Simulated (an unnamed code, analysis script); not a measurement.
## Energy of spin spirals in CrB2

Aim: the energy of CrB2 as its moments wind into spirals of wavevector q.

Main program and level: unnamed code; PBE, PAW set soft_2.

### 1. The starting structure

The structure is hexagonal, space group P6/mmm (No. 191). The conventional cell has a = 2.970 Å, b = 2.970 Å, c = 3.070 Å, α = 90.00°, β = 90.00°, γ = 120.00°. Nearest to Cr lie 12 B at 2.30 Å. Nearest to B lie 3 B at 1.71 Å and 6 Cr at 2.30 Å. Farther neighbours are not listed.

Structure file:

```cif
data_structure
_symmetry_space_group_name_H-M 'P6/mmm'
_symmetry_Int_Tables_number 191
_cell_length_a 2.9700
_cell_length_b 2.9700
_cell_length_c 3.0700
_cell_angle_alpha 90.000
_cell_angle_beta 90.000
_cell_angle_gamma 120.000
_cell_volume 23.45
loop_
_atom_site_label
_atom_site_type_symbol
_atom_site_symmetry_multiplicity
_atom_site_Wyckoff_symbol
_atom_site_fract_x
_atom_site_fract_y
_atom_site_fract_z
_atom_site_occupancy
Cr1 Cr 1 a 0.00000 0.00000 0.00000 1
B1 B 2 d 0.33333 0.66667 0.50000 1
```

### 2. Two spin channels first

First a free collinear run, to see which state the typed moments lead to.

Input file input.yaml:

```yaml
crystal:
  lattice:
    - [2.97, 0.0, 0.0]
    - [-1.485, 2.5720954492, 0.0]
    - [0.0, 0.0, 3.07]
  atoms:
    - { symbol: Cr, position: [0.0, 0.0, 0.0], spin: 2.5 }
    - { symbol: B, position: [0.3333333333, 0.6666666667, 0.5] }
    - { symbol: B, position: [0.6666666667, 0.3333333333, 0.5] }
magnetization:
  spin_polarized: true
kpoints:
  mp_grid: { grid: [10, 10, 10] }
hamiltonian:
  xc: pbe
scf:
  occupations: { method: fermi_dirac, width: 0.05 }
  max_iter: 120
  convergence: { dr2_threshold: 1.0e-08 }
output:
  write_density: true
  write_potential: true
  elf: true
  volumetric_format: npy
```

On the command line:

```console
$ dft run input.yaml --threads 1 --pin off --max-ram 2560MiB --backend cpu --events-out ev --progress --plain --runs-dir out
```

Numbers of over 12 decimals in the logs are rounded to 6 here.

Output:

```text
Engine: dft, aarch64-unknown-linux-gnu
Pseudopotentials: kind: paw
Pseudopotential: Cr, paw, valence charge 14, recommended cutoff 420 eV (normal), Cr.paw
Pseudopotential: B, paw, valence charge 3, recommended cutoff 420 eV (normal), B.paw
Functional definition: PBE
  parameter kappa = 0.804
  parameter beta = 0.066725
  exchange = pbe_x(kappa = kappa, mu = beta*pi^2/3)
  correlation = pbe_c(beta = beta)
Crystal: 3 atoms, lattice volume = 23.452 Å³
Basis set: ecut = 420 eV, 443 PW (Γ)
Bands: 16, of which v1, the nominal top of the filled ones, is band 10 counted from 1 (9 counted from 0)
Symmetry: 24 space group operations
Space group: P6/mmm (ITA 191), of the structure as read, at distance tolerance 2.9e-5 Å
Magnetic group: BNS 191.233 (UNI 1463), of the structure as read, at distance tolerance 2.9e-5 Å
k-points: 84 of 1000
Non-local potential: Cr, projectors of the file, l = 0: 3, l = 1: 2, l = 2: 3, l = 3: 1
Non-local potential: B, projectors of the file, l = 0: 2, l = 1: 2, l = 2: 1
PAW form: soft (Blöchl's): semilocal exchange-correlation on the pseudo side does not see the compensation charge
PAW one-centre angular grid: Cr, 590 points (default); XC on 64 Gauss nodes
PAW one-centre angular grid: B, 110 points (default); XC on 64 Gauss nodes
Initial density: superposition of atomic densities (chi_scale 0.1, normalization cell)
Starting moments: Σ|m| = 2.5 μB on 1 of 3 sites
Initial wavefunctions: pseudopotential atomic-orbital guess
Functional: x = pbe(κ = 0.804, μ = 0.219515), c = pbe(β = 0.066725)
SCF iter   1: F=—  HF=-3696.135936 eV  |F-HF|=—  |Δ(HF+E_count)|=         —  Δρ=2.39e-1 (↑2.39e-1 ↓6.26e-2)  dr2=2.16e1  dr2_m=2.76e0  M=0.445 μB ∫|m|=0.471 μB  β_m=0.30  ethr=3.10e-3  ⟨swp⟩=4.1  Hψ=11607  notcnv=0
Mixer restart at iter 1: flushing history
preconditioner: auto → none  [metal: Δε(μ)=0.008 eV  Ē_g=10.917 eV  σ=0.050 eV  W_gap=0.04  n_scr=8 (ndim 8)  ℏωp=26.6 eV  f_vac=0.000  D(μ)=1.62/eV (n_scr^D=20)  sad-step TF]
SCF iter   2: F=—  HF=-3692.156621 eV  |F-HF|=—  |Δ(HF+E_count)|=    3.98e0  Δρ=1.13e-1 (↑1.13e-1 ↓4.08e-2)  dr2=5.83e0  dr2_m=7.11e-1  M=0.766 μB ∫|m|=0.780 μB  β_m=0.43  ethr=3.10e-3  ⟨swp⟩=3.0  Hψ=7276  notcnv=0  defer=73
SCF iter   3: F=—  HF=-3690.219841 eV  |F-HF|=—  |Δ(HF+E_count)|=    1.94e0  Δρ=4.33e-2 (↑4.33e-2 ↓1.41e-2)  dr2=1.98e-1  dr2_m=1.18e-1  M=1.328 μB ∫|m|=1.408 μB  β_m=0.52  ethr=3.10e-3  ⟨swp⟩=3.1  Hψ=6371  notcnv=0  defer=59
SCF iter   4: F=—  HF=-3690.488082 eV  |F-HF|=—  |Δ(HF+E_count)|=   2.68e-1  Δρ=2.03e-2 (↑2.03e-2 ↓7.79e-3)  dr2=1.40e-1  dr2_m=1.35e-2  M=1.320 μB ∫|m|=1.425 μB  β_m=0.51  ethr=9.88e-4  ⟨swp⟩=2.0  Hψ=6426  notcnv=0  defer=98
SCF iter   5: F=—  HF=-3690.576627 eV  |F-HF|=—  |Δ(HF+E_count)|=   8.85e-2  Δρ=4.95e-3 (↑4.36e-3 ↓4.95e-3)  dr2=7.91e-3  dr2_m=2.59e-3  M=1.277 μB ∫|m|=1.375 μB  β_m=0.76  ethr=7.02e-4  ⟨swp⟩=3.0  Hψ=5009  notcnv=0  defer=100
SCF iter   6: F=—  HF=-3690.599533 eV  |F-HF|=—  |Δ(HF+E_count)|=   2.29e-2  Δρ=1.80e-3 (↑1.80e-3 ↓1.56e-3)  dr2=2.59e-3  dr2_m=4.28e-5  M=1.256 μB ∫|m|=1.349 μB  β_m=0.65  ethr=3.96e-5  ⟨swp⟩=2.4  Hψ=6200  notcnv=0  defer=106
SCF iter   7: F=—  HF=-3690.599190 eV  |F-HF|=—  |Δ(HF+E_count)|=   3.43e-4  Δρ=7.04e-4 (↑5.88e-4 ↓7.04e-4)  dr2=2.32e-5  dr2_m=7.87e-5  M=1.247 μB ∫|m|=1.337 μB  β_m=0.82  ethr=1.30e-5  ⟨swp⟩=2.4  Hψ=3609  notcnv=0  defer=106
SCF iter   8: F=—  HF=-3690.599184 eV  |F-HF|=—  |Δ(HF+E_count)|=   5.86e-6  Δρ=3.64e-4 (↑2.40e-4 ↓3.64e-4)  dr2=5.66e-6  dr2_m=1.89e-5  M=1.243 μB ∫|m|=1.331 μB  β_m=0.91  ethr=1.16e-7  ⟨swp⟩=2.3  Hψ=3964  notcnv=0  defer=106
SCF iter   9: F=—  HF=-3690.599185 eV  |F-HF|=—  |Δ(HF+E_count)|=   4.84e-7  Δρ=5.94e-5 (↑4.12e-5 ↓5.94e-5)  dr2=1.37e-7  dr2_m=5.15e-7  M=1.241 μB ∫|m|=1.328 μB  β_m=0.96  ethr=2.83e-8  ⟨swp⟩=2.0  Hψ=3720  notcnv=0  defer=106
SCF iter  10: F=—  HF=-3690.599185 eV  |F-HF|=—  |Δ(HF+E_count)|=   1.04e-8  Δρ=2.93e-5 (↑1.91e-5 ↓2.93e-5)  dr2=8.21e-8  dr2_m=1.17e-7  M=1.241 μB ∫|m|=1.328 μB  β_m=0.89  ethr=6.86e-10  ⟨swp⟩=2.4  Hψ=4087  notcnv=0  defer=106
SCF iter  11: F=—  HF=-3690.599185 eV  |F-HF|=—  |Δ(HF+E_count)|=   1.58e-8  Δρ=1.45e-6 (↑9.25e-7 ↓1.45e-6)  dr2=3.06e-10  dr2_m=2.49e-10  M=1.241 μB ∫|m|=1.328 μB  β_m=0.94  ethr=4.11e-10  ⟨swp⟩=2.1  Hψ=3530  notcnv=0  defer=106
SCF iter  12: F=-3690.599185 eV  HF=-3690.599185 eV  |F-HF|=2.69e-10  |Δ(HF+E_count)|=  4.55e-10  Δρ=7.84e-7 (↑7.84e-7 ↓1.82e-7)  dr2=3.20e-10  dr2_m=2.12e-11  M=1.241 μB ∫|m|=1.328 μB  ethr=1.53e-12  ⟨swp⟩=3.5  Hψ=9702  notcnv=0
SCF 1 converged in 12 iterations: F = -3690.599185 eV  dr2 = 3.20e-10
  greatest PAW one-centre occupation: 1.000 electrons in one spin orbital (limit 2), on the Cr atom at site 0 (counted from 0), in its partial waves of l = 0
the search or the solves at the SCF's close seem to have found levels that the self-consistency loop had missed (the run counts 2). By its estimate they hold under 1e-12 electrons; where the run keeps them, the occupations were computed again with them
SCF converged after 12 iterations
Magnetization: 1.2405 μB (10.6203 up, 9.3797 down)
Absolute magnetization: 1.3279 μB (∫|ρ↑−ρ↓|, with the PAW one-centre terms)
Spin contamination: 0.0170 ħ² per cell (⟨S²⟩ above its minimum at these occupations)
Per-site moments (μB) at R_I (Å): [(1.173373, 0.949335), (-0.012189, 0.707326), (-0.012189, 0.707326)]
Free energy (F): -3690.599185 eV
Harris-Foulkes:  -3690.599185 eV  (|F-HF|=2.69e-10)
Internal energy: -3690.583259 eV  (E = F + TS)
E sigma→0 (E₀):  -3690.591222 eV
Entropy (-TS):   -0.015926 eV (-5.309 meV/atom)
Fermi energy:    16.477524 eV
--- Per-component energies (eV) ---
  E_band       = -138.805650
  E_kinetic    = 445.350617
  E_local      = -1464.181188  (includes V_loc(G=0)·N_el)
  E_nonlocal   = 102.159549
  E_hartree    = 640.446162
  E_xc         = -205.741142
  E_vxc        = -256.880917  (∫ρ·V_xc dr)
  E_paw        = -1353.263929  (= ΣΔE_a)
  E_vpaw       = -246.145684  (= ΣTr[D̂ρ^β])
  E_aug_tail   = 0.000403  (compensation charges beyond the density's cutoff)
  E_ewald      = -1855.353730
  E_smearing   = -0.015926  (= −TS)
  E_closure    = 0.000000  (closes the sum)
  Σ components = -3690.599185   (vs F -3690.599185, Δ=0.00e0)
--- Band table (eV; the first three rows and the last of 168) ---
  k-point 0 ↑: bands = [... 6 lower, 12.6344, 12.7564, 13.6952, 16.0563, 16.0563, 18.5455, 18.5455, 21.7250, ... 2 higher]
  k-point 1 ↑: bands = [... 6 lower, 12.7432, 12.7432, 14.2040, 15.8475, 15.8475, 18.3528, 18.3528, 22.1110, ... 2 higher]
  k-point 2 ↑: bands = [... 6 lower, 13.0642, 13.0642, 14.8081, 15.3843, 15.3843, 17.8156, 17.8156, 23.0801, ... 2 higher]
  k-point 83 ↓: bands = [... 6 lower, 9.8672, 12.0539, 12.5102, 18.1093, 18.8041, 19.1288, 19.3755, 19.9904, ... 2 higher]
```

Run time: 5.7 s. Hardware: 1 thread of Arm Neoverse V2, shared host; peak memory 0.32 GiB.

The column dr2 measures how far the density is from self-consistency, as an energy; F and HF (Harris–Foulkes) agree once it is small.

Spin moment in the atom's sphere by atom:

| atom | spin moment in the atom's sphere (μB) |
| --- | --- |
| Cr1 | 1.17 |
| B2 | -0.01 |
| B3 | -0.01 |

Tables count atoms from 1; parts of the log count from 0.

The run ends ferromagnetic, with a net moment of 1.24 μB a cell. With one Cr atom carrying the moment, parallel order of its images is forced by the cell, not found.

Spin density in the ab plane at fractional z = 0.500, with atoms of B within 0.2 Å of it.

Values in units of 1e-3 e/Å³, 15 rows by 15 columns:
```
 6.7  3.3 -0.7 -3.1 -4.6 -5.1 -5.5 -5.5 -5.5 -5.1 -4.7 -3.0 -0.6  3.2  6.7
 2.0 -0.7 -2.5 -4.5 -5.5 -5.8 -5.9 -5.9 -5.9 -5.4 -4.5 -2.6 -0.7  2.0  3.2
-1.6 -3.1 -4.5 -5.5 -5.8 -5.6 -4.8 -5.5 -5.8 -5.5 -4.5 -3.0 -1.6 -0.7 -0.6
-3.7 -4.6 -5.5 -5.8 -5.2 -3.3 -3.4 -5.2 -5.8 -5.4 -4.7 -3.8 -3.0 -2.6 -3.0
-4.9 -5.1 -5.8 -5.6 -3.3 -2.1 -3.3 -5.6 -5.8 -5.1 -4.8 -4.7 -4.5 -4.5 -4.7
-5.3 -5.5 -5.9 -4.8 -3.4 -3.3 -4.8 -5.9 -5.5 -5.3 -5.1 -5.4 -5.5 -5.4 -5.1
-5.4 -5.5 -5.9 -5.5 -5.2 -5.6 -5.9 -5.5 -5.4 -5.5 -5.8 -5.8 -5.8 -5.9 -5.5
-5.4 -5.5 -5.9 -5.8 -5.8 -5.8 -5.5 -5.4 -5.5 -5.9 -5.6 -5.2 -5.5 -5.9 -5.5
-5.3 -5.1 -5.4 -5.5 -5.4 -5.1 -5.3 -5.5 -5.9 -4.8 -3.3 -3.4 -4.8 -5.9 -5.5
-4.9 -4.7 -4.5 -4.5 -4.7 -4.8 -5.1 -5.8 -5.6 -3.3 -2.1 -3.3 -5.6 -5.8 -5.1
-3.7 -3.0 -2.6 -3.0 -3.8 -4.7 -5.4 -5.8 -5.2 -3.4 -3.3 -5.2 -5.8 -5.5 -4.6
-1.6 -0.6 -0.7 -1.6 -3.0 -4.5 -5.5 -5.8 -5.5 -4.8 -5.6 -5.8 -5.5 -4.5 -3.1
 2.0  3.2  2.0 -0.7 -2.6 -4.5 -5.4 -5.9 -5.9 -5.9 -5.8 -5.5 -4.5 -2.5 -0.7
 6.7  6.7  3.2 -0.6 -3.0 -4.7 -5.1 -5.5 -5.5 -5.5 -5.1 -4.6 -3.1 -0.7  3.3
 8.6  6.7  2.0 -1.6 -3.7 -4.9 -5.3 -5.4 -5.4 -5.3 -4.9 -3.7 -1.6  2.0  6.7
```
Columns run along a (3.0 Å), rows up along b (3.0 Å). Atoms in or near the plane, at fractional coordinates: B at (0.33, 0.67), B at (0.67, 0.33).

Valence density in the ab plane at fractional z = 0.500, with atoms of B within 0.2 Å of it. It is the smooth field of the valence electrons, not physical close to the nuclei.

Ten even steps from '_' (0.20 e/Å³) to '@' (0.87 e/Å³):
```
____..::==##@@@@@@##==::..____
__..::==**%%@@@@%%**==::..____
..::==**##%%##%%##**==::......
--==**##**----**##**==--::::::
++##%%%%--__--%%%%##++========
##@@@@##----##@@@@####******##
@@@@@@%%**%%@@@@@@@@%%####%%@@
@@@@%%####%%@@@@@@@@%%**%%@@@@
####******####@@@@##----##@@@@
++========++##%%%%--__--%%%%##
--::::::--==**##**----**##**==
........::==**##%%##%%##**==::
______..::==**%%@@@@%%**==::..
______..::==##@@@@@@##==::..__
______..--++##@@@@##++--..____
```
Columns run along a (3.0 Å), rows up along b (3.0 Å). Atoms in or near the plane, at fractional coordinates: B at (0.33, 0.67), B at (0.67, 0.33).

ELF in the ab plane at fractional z = 0.500, with atoms of B within 0.2 Å of it. It is the smooth field of the valence electrons, not physical close to the nuclei.

Ten even steps from '0' (0.00) to '9' (0.85):
```
123578999875321
235677667765322
456642124665433
677410014776555
887200027887667
996100269987678
996212699974479
997447999621269
987678996200169
876678872000278
655567741001477
433456642124665
222356776677653
112357899987532
112468999986421
```
Columns run along a (3.0 Å), rows up along b (3.0 Å). Atoms in or near the plane, at fractional coordinates: B at (0.33, 0.67), B at (0.67, 0.33).

### 3. Mesh refined

Levels at the Fermi energy are partly filled, so moments and energy differences can hang on the k-mesh, and the state is solved again on a denser one.

input.yaml, the sections that differ from step 2:

```yaml
crystal:
  lattice:
    - [2.97, 0.0, 0.0]
    - [-1.485, 2.5720954492, 0.0]
    - [0.0, 0.0, 3.07]
  atoms:
    - { symbol: Cr, position: [0.0, 0.0, 0.0], spin: 1.17 }
    - { symbol: B, position: [0.3333333333, 0.6666666667, 0.5] }
    - { symbol: B, position: [0.6666666667, 0.3333333333, 0.5] }
kpoints:
  mp_grid: { grid: [15, 15, 13] }
basis:
  ecutwfc: 420.0
checkpoint:
  read: start
  write: ck
  compress: false
  write_wavefunctions: false
  write_every: 100000
# magnetization, hamiltonian, scf: as in step 2
# output: removed
```

On the command line:

```console
$ dft run input.yaml --threads 2 --pin off --max-ram 5120MiB --backend cpu --events-out ev --progress --plain --runs-dir out
```

Output:

```text
[...]
k-point 0 ↑: bands = [... 6 lower, 12.6419, 12.7655, 13.6951, 16.0716, 16.0716, 18.5543, 18.5543, 21.7286, ... 1 higher]
  k-point 1 ↑: bands = [... 6 lower, 12.7065, 12.7065, 14.0570, 15.9435, 15.9435, 18.4393, 18.4393, 21.9622, ... 1 higher]
  k-point 2 ↑: bands = [... 6 lower, 12.8981, 12.8981, 14.5490, 15.6262, 15.6262, 18.1090, 18.1090, 22.5869, ... 1 higher]
  k-point 188 ↓: bands = [... 6 lower, 9.7435, 12.3370, 12.3370, 18.0745, 19.0679, 19.0679, 19.5030, 19.5030, ... 1 higher]
[key lines of the parts left out:]
SCF converged after 9 iterations
Magnetization: 1.1922 μB (10.5961 up, 9.4039 down)
Free energy (F): -3690.597596 eV
Fermi energy:    16.475021 eV
```

Elapsed: 11 s, on 2 threads; peak memory 0.41 GiB; 20 s of CPU time.

Spin moment in the atom's sphere by atom:

| atom | spin moment in the atom's sphere (μB) |
| --- | --- |
| Cr1 | 1.13 |
| B2 | -0.01 |
| B3 | -0.01 |

The run ends ferromagnetic, with a net moment of 1.19 μB a cell, against 1.24 μB on the first mesh.

Each spiral starts from these moments, tilted 90° from the rotation axis z (a flat spiral); sizes are free, while the program holds flat spirals in their plane. Spin–orbit coupling is switched off, so the energy does not depend on how the axis lies in the crystal. The folder named start holds the saved collinear state, from which each run begins.

The runs on spinors take the mesh 12×12×12.

### 4. q = (0, 0, 0)

The reference is the same input at q = 0, so that basis and exchange-correlation form match those at other q. Every q is chosen so that q/2 is a mesh vector: every spiral then samples the k-points of q = 0, and much mesh noise cancels.

input.yaml, the sections that differ from step 3:

```yaml
crystal:
  lattice:
    - [2.97, 0.0, 0.0]
    - [-1.485, 2.5720954492, 0.0]
    - [0.0, 0.0, 3.07]
  atoms:
    - { symbol: Cr, position: [0.0, 0.0, 0.0], spin: 1.13, spin_axis: [1.0, 0.0, 0.0] }
    - { symbol: B, position: [0.3333333333, 0.6666666667, 0.5] }
    - { symbol: B, position: [0.6666666667, 0.3333333333, 0.5] }
kpoints:
  mp_grid: { grid: [12, 12, 12] }
magnetization:
  noncollinear: true
  spin_spiral: { q: [0.0, 0.0, 0.0] }
checkpoint:
  read: start
# hamiltonian, scf, basis: as in step 3
```

On the command line:

```console
$ dft run input.yaml --threads 1 --pin off --max-ram 2560MiB --backend cpu --events-out ev --progress --plain --runs-dir out
```

Output:

```text
Warning: checkpoint.read: spin treatment differs: saved collinear, current noncollinear; the saved charge density seeds this run and the saved magnetisation is carried along the axis that this deck's starting moments share; the saved density holds an absolute magnetisation of 1.3e0 μB; saved orbitals and DFT+U occupations are not carried; the saved PAW projector densities are carried along that axis
Warning: checkpoint.read: magnetization.spin_spiral differs: saved none, current q = [0, 0, 0]; the saved state is no spin spiral's: the SCF starts from none of its orbitals and from its density, each atom's moment turned about z as a whole to its place on this deck's spiral. A spiral's own state at q: [0, 0, 0] serves better
[...]
Crystal: 3 atoms, lattice volume = 23.452 Å³
Basis set: ecut = 420 eV, 443 PW (Γ)
Bands: 28, of which v1, the nominal top of the filled ones, is band 20 counted from 1 (19 counted from 0)
Symmetry: 24 space group operations
k-points: 133 of 1728
Spin spiral: q = (0, 0, 0) of the reciprocal vectors; moments are told in the frame that turns with it, a site's in that at the site
[...]
SCF iter   8: F=-3690.597347 eV  HF=-3690.597347 eV  |F-HF|=4.80e-10  |Δ(HF+E_count)|=   3.49e-8  Δρ=3.41e-6  dr2=7.63e-10  dr2_m=6.25e-10  ethr=8.36e-12  |M|=1.23e0 ∫|m|=1.31e0 μB  |m|>n=0.0e0 m-floor=0.0e0 τ_xc=7.8e-10 mc-row=0.0e0  ⟨swp⟩=3.0  Hψ=8944  notcnv=0
SCF 1 converged in 8 iterations: F = -3690.597347 eV  dr2 = 7.63e-10
[...]
SCF converged after 8 iterations
Magnetization: |M| = 1.2275 μB,  M = (+1.2275, +0.0000, +0.0000) μB
Absolute magnetization: 1.3102 μB (∫|m|, with the PAW one-centre terms)
  site 0: m = (+1.1589, +0.0000, +0.0000) μB, |m| = 1.1589 μB  (R = 0.95 Å)
  site 1: m = (-0.0115, -0.0000, +0.0000) μB, |m| = 0.0115 μB  (R = 0.71 Å)
  site 2: m = (-0.0115, -0.0000, +0.0000) μB, |m| = 0.0115 μB  (R = 0.71 Å)
Free energy (F): -3690.597347 eV
[...]
Internal energy: -3690.579856 eV  (E = F + TS)
E sigma→0 (E₀):  -3690.588602 eV
Entropy (-TS):   -0.017491 eV (-5.830 meV/atom)
Fermi energy:    16.468734 eV
[...]
```

It took 23 s on 1 thread; peak memory 0.42 GiB.

The largest moment is 1.16 μB, against 1.13 μB in the collinear run.

### 5. q = (0, 0, 0.333)

Only q changes. The cell stays that of the crystal, since the generalised Bloch theorem carries the rotation from cell to cell.

Edit input.yaml of step 4 so:

```diff
@@ -21,3 +21,3 @@
   noncollinear: true
-  spin_spiral: { q: [0.0, 0.0, 0.0] }
+  spin_spiral: { q: [0.0, 0.0, 0.33333333] }
 checkpoint:
```

Output:

```text
[...]
Crystal: 3 atoms, lattice volume = 23.452 Å³
Basis set: ecut = 420 eV, 443 PW (Γ)
Bands: 28, of which v1, the nominal top of the filled ones, is band 20 counted from 1 (19 counted from 0)
Symmetry: 12 space group operations
k-points: 133 of 1728
[...]
SCF iter  10: F=-3690.572119 eV  HF=-3690.572119 eV  |F-HF|=1.22e-10  |Δ(HF+E_count)|=   8.24e-8  Δρ=2.15e-6  dr2=3.58e-10  dr2_m=3.55e-10  ethr=5.00e-11  |M|=1.20e0 ∫|m|=1.42e0 μB  |m|>n=0.0e0 m-floor=0.0e0 τ_xc=5.8e-3 mc-row=0.0e0  ⟨swp⟩=3.0  Hψ=9213  notcnv=0
SCF 1 converged in 10 iterations: F = -3690.572119 eV  dr2 = 3.58e-10
[...]
SCF converged after 10 iterations
Magnetization: |M| = 1.1961 μB,  M = (+1.1961, +0.0000, +0.0000) μB
Absolute magnetization: 1.4205 μB (∫|m|, with the PAW one-centre terms)
  site 0: m = (+1.2019, +0.0000, +0.0000) μB, |m| = 1.2019 μB  (R = 0.95 Å)
  site 1: m = (-0.0131, -0.0000, +0.0000) μB, |m| = 0.0131 μB  (R = 0.71 Å)
  site 2: m = (-0.0131, -0.0000, +0.0000) μB, |m| = 0.0131 μB  (R = 0.71 Å)
Free energy (F): -3690.572119 eV
[...]
Internal energy: -3690.546421 eV  (E = F + TS)
E sigma→0 (E₀):  -3690.559270 eV
Entropy (-TS):   -0.025698 eV (-8.566 meV/atom)
Fermi energy:    16.474495 eV
[...]
```

Wall time 25 s (1 thread); peak memory 0.42 GiB.

The energy of the cell lies 25.2 meV above that at q = 0, and the largest moment is 1.20 μB against 1.16 μB.

[end of part 1 of 2]

[Logs and program files are shortened in this print: banners, set-up blocks, solver, clock and traceback lines can be left out without a mark of their own.]

[Logs are printed without paths, hosts, clocks, repeated set-up lines and the standing remarks that a program may print on its own settings, such as how far it seeks lower states.]

[Hosts, paths, dates, database ids (printed as entryN), source tags and the programs' standing remarks are cut or masked in the printed files.]
